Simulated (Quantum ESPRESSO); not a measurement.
```
CELL_PARAMETERS angstrom
      0.00000     4.58276     4.58276
      4.58276     0.00000     4.58276
      4.58276     4.58276     0.00000
ATOMIC_POSITIONS crystal
  Cs 0.75000 0.75000 0.75000
  Cs 0.25000 0.25000 0.25000
  Al 0.00000 0.00000 0.00000
  In 0.50000 0.50000 0.50000
  F  0.79785 0.20215 0.20215
  F  0.20215 0.79785 0.79785
  F  0.20215 0.79785 0.20215
  F  0.79785 0.20215 0.79785
  F  0.20215 0.20215 0.79785
  F  0.79785 0.79785 0.20215
```
Geometry: a computed entry of the Materials Project; it was not checked against measured cells. It is Cs2AlInF6 in Fm-3m; whether this form has been observed was not checked. Stability against distortions was not tested.

A lattice sum over point charges, one formal value an element (Cs +1, Al +3, In +1, F -1), with no Sternheimer factor, costs far less than a self-consistent run. Taken along the main axis of each site's self-consistent tensor, it gives:

```
site                         V along that axis, point charges (a.u.)
---------------------------  ---------------------------------------
F (atoms 5, 6, 7, 8, 9, 10)                                    0.117
```

Q: How do the values of PBE PAW (JTH datasets; density from pw.x of a modified build of Quantum ESPRESSO, gradients reconstructed from it by a script) compare?

A: 
```json
[
 {"site": "F", "Vzz, PAW (a.u.)": "0.759", "PAW over point charges": "6.5"}
]
```
  Cores are frozen. Against all-electron runs on small test molecules, this scheme's |Vzz| missed by −6 to +4 % (−29 % in KF) on F.
